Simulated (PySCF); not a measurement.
Gas-phase reaction: HPO2 + PH3 → 2 P + 2 H2O

Energies from PySCF, thermal terms from the rigid-rotor harmonic-oscillator model, ideal gas at 1 bar. † marks an energy on the PBE0/def2-TZVP geometry and frequencies; other levels use their own. MP2 freezes the core. 6-31G* has spherical d functions here. Open shells (unrestricted): P (multiplicity 4); the rest are closed-shell singlets. B3LYP is the form with VWN-RPA correlation. HPO2: computed as isolated molecules; such fragments, hydroxides, amides, oligomers or adducts are transient or little studied in the gas. MP2 isn't extrapolated to the basis-set limit; its ΔH°(298 K) is 474.1 kJ in def2-SVP and 563.5 kJ in def2-TZVPP. The harmonic model lacks anharmonicity and excited electronic states, which grow with temperature; levels with a mode under 35 cm⁻¹ are left out. Internal rotation in HPO2 is treated as a harmonic vibration of one conformer, which makes the entropy rough.

ΔH° and ΔS° at 298 K: B3LYP/6-31G* 616 kJ, 232 J/K; HF/def2-TZVP† 320 kJ, 232 J/K; MP2/def2-SVP† 474 kJ, 232 J/K.

Q: With the heat capacities included, give log10 K (1 bar) at 500, 800, 1000, 1200, 1800 K from B3LYP/6-31G*, HF/def2-TZVP†, MP2/def2-SVP†.

A: 
```csv
T (K),B3LYP/6-31G*,HF/def2-TZVP†,MP2/def2-SVP†
500,-52.2,-21.2,-37.3
800,-27.9,-8.5,-18.6
1000,-19.9,-4.3,-12.4
1200,-14.5,-1.6,-8.3
1800,-5.6,3.0,-1.5
```
